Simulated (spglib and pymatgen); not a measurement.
# Y3Si3Rh structure problem

Space group C2/m (No. 12); a = 10.584 Å, b = 4.225 Å, c = 13.565 Å, α = 90.00°, β = 110.89°, γ = 90.00°

```json
[
 {"atom": "Y", "site": "4i", "symmetry": "m", "x": "0.3978", "y": "0.0000", "z": "0.0790"},
 {"atom": "Y", "site": "4i", "symmetry": "m", "x": "0.0224", "y": "0.5000", "z": "0.3759"},
 {"atom": "Y", "site": "4i", "symmetry": "m", "x": "0.2431", "y": "0.5000", "z": "0.2277"},
 {"atom": "Si", "site": "4i", "symmetry": "m", "x": "0.0477", "y": "0.0000", "z": "0.2370"},
 {"atom": "Si", "site": "4i", "symmetry": "m", "x": "0.1319", "y": "0.0000", "z": "0.5436"},
 {"atom": "Si", "site": "4i", "symmetry": "m", "x": "0.1133", "y": "0.0000", "z": "0.0756"},
 {"atom": "Rh", "site": "4i", "symmetry": "m", "x": "0.2471", "y": "0.0000", "z": "0.4161"}
]
```

Compute the powder pattern for Cu Kα radiation (λ = 1.54184 Å).

Simulated powder pattern, Cu Kα, λ = 1.54184 Å (kinematic, ideal powder, no thermal factors, no anomalous dispersion; the 30 strongest lines at most, above 1 %, up to 2θ = 90°):

| 2θ (°) | I/Imax (%) | hkl |
|---|---|---|
| 6.97 | 76 | (001) |
| 16.76 | 9.7 | (-2 0 1) |
| 22.89 | 23 | (110) |
| 27.49 | 16 | (-2 0 4) |
| 28.96 | 32 | (-1 1 3) |
| 32.41 | 17 | (203) |
| 33.19 | 34 | (-3 1 1) |
| 33.39 | 47 | (-3 1 2) |
| 33.45 | 100 | (113) |
| 33.49 | 13 | (-2 0 5) |
| 33.90 | 20 | (-4 0 2) |
| 33.91 | 33 | (-1 1 4) |
| 34.40 | 14 | (-4 0 1) |
| 35.09 | 33 | (-3 1 3) |
| 38.12 | 44 | (-3 1 4) |
| 39.55 | 16 | (401) |
| 40.91 | 18 | (-4 0 5) |
| 41.08 | 52 | (312) |
| 42.81 | 55 | (020) |
| 42.81 | 25 | (006) |
| 57.36 | 11 | (-6 0 6) |
| 59.16 | 18 | (-3 1 8) |
| 60.70 | 11 | (-4 2 5) |
| 60.97 | 10 | (405) |
| 62.14 | 16 | (026) |
| 65.60 | 25 | (-7 1 3) |
| 72.44 | 10 | (133) |
| 74.15 | 9.9 | (-6 2 6) |
| 74.87 | 9.9 | (119) |
| 77.36 | 10 | (425) |

Structure: Materials Project mp-16225, relaxed with DFT. Worked out with spglib and pymatgen to 0.01 Å.
